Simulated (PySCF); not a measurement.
Precursor series Zr OH-NH2. All species are isolated molecules in the gas phase. One relaxed conformer stands for each flexible species; it need not be the lowest. In the def2 sets, heavy atoms carry core potentials. All members: neutral, multiplicity 1. Level: TPSSh-D3(BJ)/def2-TZVP // PBE-D3(BJ)/def2-SVP (PySCF), beside PBE-D3(BJ)/def2-TZVP // PBE-D3(BJ)/def2-SVP (PySCF) at the same geometries.  Orbital energies are measured against the vacuum level.

| species | LUMO, PBE (eV) | LUMO, TPSSh-D3(BJ) (eV) |
|---|---|---|
| [Zr(NH2)4] | -0.84 | -0.35 |
| [Zr(OH)2(NH2)2] | -0.78 | -0.30 |
| [Zr(OH)3(NH2)] | -0.73 | -0.28 |
| [Zr(OH)(NH2)3] | -0.68 | withheld |
| [Zr(OH)4] | -0.64 | -0.20 |

Task: Fit y = a + b·x, y being the LUMO at the first level, to the 4 complete rows by least squares, with x = the PBE value in eV. Give a, b and the rms residual, and predict the withheld value.

Result: Means of the 4 rows: x̄ = -0.7475, ȳ = -0.2825 eV. Σ(x − x̄)² = 0.021475 and Σ(x − x̄)(y − ȳ) = 0.015725, so b = 0.732 and a = ȳ − b·x̄ = 0.265 eV. The rms residual is 0.006 eV. At x = -0.68 the line gives -0.23 eV. The run for [Zr(OH)(NH2)3] gave -0.24 eV, so the line is off by 0.01 eV, within twice the rms residual.

Codes: PySCF.
